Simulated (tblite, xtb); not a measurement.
trifluoroiodomethane (CF3I), singlet, at a GFN2-xTB geometry. Base run: xtb 6.7.1 with GFN1-xTB.

Geometry (Å):
```xyz
5

F     -1.6654     1.1888    -0.2364
C     -1.1822    -0.0236    -0.0309
F     -1.6674    -0.4766     1.1113
F     -1.6055    -0.8105    -1.0040
I      0.9724     0.0194     0.0254
```
Charge 0, spin multiplicity 1.
All else is at xtb's defaults.
Base energy -21.49350 Eh.

Programs used: tblite, xtb; a row that names a program was run with it.

The base run was repeated with changes; each row names its change, and settings that it needs were set with it.

```csv
change,ΔE vs base (mEh),HOMO-LUMO gap (eV),dipole (D),G_solv (kcal/mol),SCF cycles
base,0.000,4.76,1.57,-,10
"program = tblite; method = gfn1; option = (--etemp, 2000)",0.000,-,-,-,-
gbsa = chcl3,___,___,___,___,9
etemp = 3000,-0.005,4.76,1.57,-,10
acc = 1000,0.000,4.76,1.57,-,7
etemp = 10000,-11.726,4.83,1.33,-,9
acc = 30,0.000,4.76,1.57,-,8
etemp = 5000,-0.361,4.76,1.56,-,10
alpb = acetonitrile,___,___,___,___,10
```

### Question
Fill in the missing entries.

### Answer

- gbsa = chcl3, ΔE vs base (mEh): -7.708
- gbsa = chcl3, HOMO-LUMO gap (eV): 4.72
- gbsa = chcl3, dipole (D): 1.79
- gbsa = chcl3, G_solv (kcal/mol): -4.97
- alpb = acetonitrile, ΔE vs base (mEh): -3.889
- alpb = acetonitrile, HOMO-LUMO gap (eV): 4.73
- alpb = acetonitrile, dipole (D): 1.72
- alpb = acetonitrile, G_solv (kcal/mol): -2.49

ALPB and GBSA are two models with their own fitted parameters for each solvent, which aren't always the measured dielectric constant.
